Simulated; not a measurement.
Worked example: relaxation of cell and atoms of LaB6 (P1, 7 atoms in the cell).

Method: PBE (plane waves, PAW).

```
CELL_PARAMETERS angstrom
      4.15261     0.00000     0.00000
      0.00000     4.15261     0.00000
      0.00000     0.00000     4.15261
ATOMIC_POSITIONS crystal
  La 0.99806 0.99790 0.00376
  B  0.79995 0.50165 0.50041
  B  0.19945 0.50018 0.49502
  B  0.49983 0.79580 0.50063
  B  0.50505 0.19858 0.50001
  B  0.49532 0.50294 0.80185
  B  0.50234 0.50294 0.19831
```

Reference input (self-consistent single point, DFT, PBE, plane waves, default PAW files): kpoints.mp_grid.grid = 6 6 6; hamiltonian.xc = pbe; hamiltonian.pseudopotentials = {kind: paw} (the program's default PAW files); scf.occupations.method = fermi_dirac; scf.occupations.width = 0.0037 Ry. This run's input differs from it in these lines:

```diff
@@ -20,2 +20,4 @@
   occupations: { method: fermi_dirac, width: 0.0037 Ry }
+relax:
+  cell: {}
 output:
```

Output, abridged:

```
   [... SCF lines of the steps left out ...]
relax step   1: F+E_penalty+E_count = -7189.48186978 eV  Δ(F+E_penalty+E_count) = +0.000e0 eV  max|allowed force component| = 6.996e-1 eV/Å  Δτ_max = 0.0000 Å  P = +0.369 GPa  Ω = 71.608 Å³  (6 SCF iters, dr2 threshold 1.00e-7 eV, accepted)
relax step   2: F+E_penalty+E_count = -7189.47039641 eV  Δ(F+E_penalty+E_count) = +1.147e-2 eV  max|allowed force component| = 4.001e-1 eV/Å  Δτ_max = 0.1092 Å  P = +0.351 GPa  Ω = 71.704 Å³  energy of the carried Pulay correction = -1.494e-4 eV  (5 [...]
   [... lines left out ...]
relax step   5: F+E_penalty+E_count = -7189.50397729 eV  Δ(F+E_penalty+E_count) = +2.527e-5 eV  max|allowed force component| = 4.740e-4 eV/Å  Δτ_max = 0.0002 Å  P = +0.000 GPa  Ω = 71.727 Å³  energy of the carried Pulay correction = -1.862e-4 eV  (4 [...]
relax step   6: F+E_penalty+E_count = -7189.50418573 eV  Δ(F+E_penalty+E_count) = -2.084e-4 eV  max|allowed force component| = 4.118e-4 eV/Å  Δτ_max = 0.0000 Å  P = +0.004 GPa  Ω = 71.727 Å³  stress off target by 4.94e-3 GPa  SCF on the basis [...]
basis re-selected at this cell: Δ(F+E_penalty+E_count) = -2.084e-4 eV, ΔP = +0.004 GPa vs the last step
Stability not checked: this state was not tested for a lower state beside it, because too few of the mixer's solves of this state at the end of the SCF gave a …
Free energy (F): -7189.504186 eV
Internal energy: -7189.494714 eV  (E = F + TS)
E sigma→0 (E₀):  -7189.499450 eV
Entropy (-TS):   -0.009472 eV (-1.353 meV/atom)
Fermi energy:    12.146801 eV
--- Forces (eV/Å), atoms counted from 1 ---
  atom   1  La     0.00019431     0.00033141    -0.00038512
   [... lines left out ...]
  cell:  # Å, volume = 71.7271 Å³
   [... lines left out ...]
    - { symbol: B, position: [0.5000015094053428, 0.800229417399443, 0.49999467019144206] }
    - { symbol: B, position: [0.4999986733737938, 0.19977265230665842, 0.49999743691587656] }
    - { symbol: B, position: [0.5000025971954482, 0.5000002910009457, 0.8002266488914075] }
    - { symbol: B, position: [0.5000035962246386, 0.5000031487452522, 0.19976992266065888] }
```

The run converged. 

Summary of the result:
```
Property                                                                           Value
-----------------------------------------------  ---------------------------------------
Free energy E − TS (on the zero of these files)                            -7189.5042 eV
Fermi level (on the code's own zero)                                            12.15 eV
Pressure                                                                        0.00 GPa
Final cell                                       a = b = c = 4.155 Å, α = β = γ = 90.00°
Final volume per atom                                                           10.25 Å³
Relaxation steps                                                                       6
```

The starting cell comes from a database of computed structures (which also holds hypothetical and non-ambient phases and stackings), without a prior relaxation at this level. Its atoms were displaced at random from the sites of space group no. 221. The program's pressure includes its estimate of the finite-basis (Pulay) stress.

Cost on one core of a shared machine: roughly 2 min.

Keys are those of the program.
